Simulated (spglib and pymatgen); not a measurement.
## Ba₂Na(SnAs)₆: a form to analyse

An unreduced description of a crystal follows.

```
CELL_PARAMETERS angstrom
     -7.32060     0.00000     0.00000
      1.20756     6.33130     9.50737
     -2.45274    12.66259     9.50737
ATOMIC_POSITIONS crystal
  As 0.99438 0.83376 0.06583
  As 0.30140 0.09792 0.26207
  As 0.97311 0.42704 0.93335
  As 0.62972 0.75456 0.60543
  As 0.32267 0.50464 0.39455
  As 0.66606 0.17712 0.72247
  Ba 0.81447 0.29900 0.83079
  Ba 0.48131 0.63268 0.49711
  Na 0.14789 0.96584 0.16395
  Sn 0.56428 0.21852 0.53761
  Sn 0.73150 0.71316 0.79029
  Sn 0.23312 0.55194 0.20357
  Sn 0.06266 0.37974 0.12433
  Sn 0.89846 0.88262 0.87289
  Sn 0.39732 0.04906 0.45501
```

What is the symmetry of this crystal? Give space group, standard cell and sites.

Monoclinic, point group 2/m, Pearson symbol mS30; the primitive cell holds 15 atoms. Sites, in one of the equivalent choices of origin:

Space group C2/m (No. 12); a = 7.321 Å, b = 12.663 Å, c = 9.819 Å, α = γ = 90.00°, β = 104.47°

```tsv
atom	site	symmetry	x	y	z
Na	2a	2/m	0.0000	0.0000	0.0000
Ba	4g	2	0.0000	0.3334	0.0000
Sn	8j	1	0.2922	0.1673	0.3743
Sn	4i	m	0.2099	0.0000	0.6263
As	4i	m	0.4054	0.0000	0.2306
As	8j	1	0.4125	0.3358	0.2302
```

Structure: Materials Project mp-1228433, relaxed with DFT. Analysis: spglib and pymatgen, 0.01 Å.
